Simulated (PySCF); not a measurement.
Gas-phase reaction: CH3SiH ⇌ H2CSiH2

Method: PySCF energies (xtb for GFN2) plus ideal-gas RRHO corrections (1 bar). † marks an energy on the PBE0/def2-TZVP geometry and frequencies; other levels use their own. MP2 and CCSD(T) freeze the core. 6-31G* has spherical d functions here. All species are closed-shell singlets. B3LYP is the form with VWN-RPA correlation. CH3SiH, H2CSiH2: computed as isolated molecules; such fragments, hydroxides, amides, oligomers or adducts are transient or little studied in the gas. MP2 isn't extrapolated to the basis-set limit. CCSD(T) isn't extrapolated to the basis-set limit.

```json
[
 {"level": "B3LYP/6-31G*", "ΔH°(298 K), kJ": "?"},
 {"level": "CCSD(T)/def2-SVP†", "ΔH°(298 K), kJ": "-11"},
 {"level": "GFN2-xTB", "ΔH°(298 K), kJ": "-20"},
 {"level": "MP2/def2-TZVPP†", "ΔH°(298 K), kJ": "?"},
 {"level": "PBE/def2-TZVP†", "ΔH°(298 K), kJ": "?"},
 {"level": "PBE0/def2-TZVP", "ΔH°(298 K), kJ": "-13"},
 {"level": "ωB97M-V/def2-TZVP†", "ΔH°(298 K), kJ": "-6"}
]
```

Q: Complete the blanks.

A: 
- B3LYP/6-31G*, ΔH°(298 K), kJ: -5
- MP2/def2-TZVPP†, ΔH°(298 K), kJ: -23
- PBE/def2-TZVP†, ΔH°(298 K), kJ: -19
